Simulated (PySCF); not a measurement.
Gas-phase reaction: InH₃ + Cl → InH₂Cl + H

Energies from PySCF, thermal terms from the rigid-rotor harmonic-oscillator model, ideal gas at 1 bar. † marks an energy on the PBE0/def2-TZVP geometry and frequencies. CCSD(T) freezes the core. Open shells (unrestricted): Cl (multiplicity 2, electronic degeneracy 6), H (multiplicity 2); the rest are closed-shell singlets. Spin-orbit splitting is ignored; it lowers the true energy and changes the entropy of Cl. B3LYP is the form with VWN-RPA correlation. In: scalar-relativistic def2 core potential, no spin-orbit coupling. InH₃, InH₂Cl: computed as isolated molecules; such fragments, hydroxides, amides, oligomers or adducts are transient or little studied in the gas. CCSD(T) isn't extrapolated to the basis-set limit; its ΔH°(298 K) is -92.3 kJ in def2-SVP and -102.3 kJ in def2-TZVPP. The harmonic model lacks anharmonicity and excited electronic states, which grow with temperature; levels with a mode under 35 cm⁻¹ are left out.

ΔH° and ΔS° at 298 K: B3LYP/def2-TZVP† -98 kJ, -6 J/K; CCSD(T)/def2-SVP† -92 kJ, -6 J/K; HF/def2-TZVP† -91 kJ, -6 J/K.

Problem. With the heat capacities included, give log10 K (1 bar) at 800, 1000, 1600, 1800, 2500 K from B3LYP/def2-TZVP†, CCSD(T)/def2-SVP†, HF/def2-TZVP†.

Solution. 
```
T (K)  B3LYP/def2-TZVP†  CCSD(T)/def2-SVP†  HF/def2-TZVP†
-----  ----------------  -----------------  -------------
800                 6.2                5.8            5.8
1000                5.0                4.7            4.6
1600                3.2                3.0            3.0
1800                2.8                2.7            2.6
2500                2.1                2.0            2.0
```
